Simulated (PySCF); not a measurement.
Gas-phase reaction: InHCl2 + HBr ⇌ InBr + 2 Cl + H2

Method: PySCF energies (xtb for GFN2) plus ideal-gas RRHO corrections (1 bar). † marks an energy on the PBE0/def2-TZVP geometry and frequencies; other levels use their own. MP2 and CCSD(T) freeze the core. Open shells (unrestricted): Cl (multiplicity 2); the rest are closed-shell singlets. GFN2 has no spin-polarisation term. Spin-orbit splitting is ignored; it lowers the true energy and changes the entropy of Cl. B3LYP is the form with VWN-RPA correlation. In: scalar-relativistic def2 core potential, no spin-orbit coupling. Br: all electrons, no relativistic terms. InHCl2: computed as isolated molecules; such fragments, hydroxides, amides, oligomers or adducts are transient or little studied in the gas. MP2 isn't extrapolated to the basis-set limit. CCSD(T) isn't extrapolated to the basis-set limit.

```csv
level,"ΔH°(298 K), kJ"
B3LYP/def2-TZVP†,?
CCSD(T)/def2-TZVPP†,?
GFN2-xTB,395
HF/def2-TZVP†,?
MP2/def2-TZVPP†,452
PBE/def2-SVP,?
PBE0/def2-QZVP†,450
PBE0/def2-TZVP,447
LDA/def2-TZVP†,556
ωB97M-V/def2-TZVP†,461
```

Question: Complete the blanks.

Answer: 
- B3LYP/def2-TZVP†, ΔH°(298 K), kJ: 400
- CCSD(T)/def2-TZVPP†, ΔH°(298 K), kJ: 432
- HF/def2-TZVP†, ΔH°(298 K), kJ: 305
- PBE/def2-SVP, ΔH°(298 K), kJ: 451
